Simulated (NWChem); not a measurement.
C₃H₄ClF; SMILES C/C=C(\F)Cl

Results from NWChem. Pople sets run with spherical d functions. Geometry: optimised at B3LYP/6-31G* (spherical d).

Order these by “dipole (D)”, lowest first: PBE/6-311++G**; PBE/STO-3G; PBE/6-31G*.

PBE/6-31G* (1.67), PBE/STO-3G (1.79), PBE/6-311++G** (1.84)
